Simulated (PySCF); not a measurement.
Gas-phase reaction: 3 GeF2 + 6 H ⇌ 2 GeHF3 + GeH4

Energies from PySCF, thermal terms from the rigid-rotor harmonic-oscillator model, ideal gas at 1 bar. † marks an energy on the PBE0/def2-TZVP geometry and frequencies; other levels use their own. CCSD(T) freezes the core. Open shells (unrestricted): H (multiplicity 2); the rest are closed-shell singlets. B3LYP is the form with VWN-RPA correlation. Ge: all electrons, no relativistic terms. GeHF3: computed as isolated molecules; such fragments, hydroxides, amides, oligomers or adducts are transient or little studied in the gas. CCSD(T) isn't extrapolated to the basis-set limit; its ΔH°(298 K) is -1425.8 kJ in def2-SVP and -1476.5 kJ in def2-TZVPP. The harmonic model lacks anharmonicity and excited electronic states, which grow with temperature; levels with a mode under 35 cm⁻¹ are left out.

| level | ΔE electronic, kJ | ΔH°(298 K), kJ | ΔS°(298 K), J/K | ΔG°(1600 K), kJ |
|---|---|---|---|---|
| B3LYP/def2-TZVP† | -1470 | -1373 | -695 | -201 |
| CCSD(T)/def2-SVP† | -1523 | -1426 | -695 | -253 |
| HF/def2-TZVP† | -1280 | -1183 | -695 | -10 |
| PBE/def2-SVP | -1432 | -1339 | -693 | -172 |
| PBE0/def2-SVP† | -1500 | -1403 | -695 | -231 |
| r2SCAN/def2-TZVP† | -1529 | -1432 | -695 | -259 |
ΔH° is lowest at r2SCAN/def2-TZVP† and highest at HF/def2-TZVP†. No reference value is set beside these.
